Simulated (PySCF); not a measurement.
Gas-phase reaction: 2 B(CH3)3 + 2 C3H4 (allene) = B2H6 + 4 C3H5 (allyl)

Method: PySCF energies plus ideal-gas RRHO corrections (1 bar). S°(298 K) at PBE0/def2-TZVP differs from the NASA 1993 table for C3H5 (allyl) (-17 J/mol/K); whether the harmonic model or the table's entry is off was not settled. † marks an energy on the PBE0/def2-TZVP geometry and frequencies. MP2 freezes the core. Open shells (unrestricted): C3H5 (allyl) (multiplicity 2); the rest are closed-shell singlets. B3LYP is the form with VWN-RPA correlation. Methyl groups turn as free rotors in B(CH3)3. MP2 isn't extrapolated to the basis-set limit; its ΔH°(298 K) is 662.2 kJ in def2-SVP and 683.3 kJ in def2-TZVPP. The harmonic model lacks anharmonicity and excited electronic states, which grow with temperature; levels with a mode under 35 cm⁻¹ are left out. Warning, spin contamination: C3H5 (allyl) (HF/def2-TZVP†, MP2/def2-TZVPP†).

ΔH° and ΔS° at 298 K: B3LYP/def2-TZVP† 517 kJ, 143 J/K; BLYP/def2-TZVP† 507 kJ, 143 J/K; HF/def2-TZVP† 303 kJ, 143 J/K; MP2/def2-TZVPP† 683 kJ, 143 J/K.

### Question
With the heat capacities included, give log10 K (1 bar) at 600, 1000, 1200, 1400, 1600 K from B3LYP/def2-TZVP†, BLYP/def2-TZVP†, HF/def2-TZVP†, MP2/def2-TZVPP†.

### Answer
```json
[
 {"T (K)": "600", "B3LYP/def2-TZVP†": "-37.4", "BLYP/def2-TZVP†": "-36.6", "HF/def2-TZVP†": "-18.9", "MP2/def2-TZVPP†": "-51.9"},
 {"T (K)": "1000", "B3LYP/def2-TZVP†": "-19.2", "BLYP/def2-TZVP†": "-18.7", "HF/def2-TZVP†": "-8.1", "MP2/def2-TZVPP†": "-27.9"},
 {"T (K)": "1200", "B3LYP/def2-TZVP†": "-14.6", "BLYP/def2-TZVP†": "-14.2", "HF/def2-TZVP†": "-5.3", "MP2/def2-TZVPP†": "-21.8"},
 {"T (K)": "1400", "B3LYP/def2-TZVP†": "-11.3", "BLYP/def2-TZVP†": "-10.9", "HF/def2-TZVP†": "-3.3", "MP2/def2-TZVPP†": "-17.5"},
 {"T (K)": "1600", "B3LYP/def2-TZVP†": "-8.8", "BLYP/def2-TZVP†": "-8.5", "HF/def2-TZVP†": "-1.8", "MP2/def2-TZVPP†": "-14.2"}
]
```
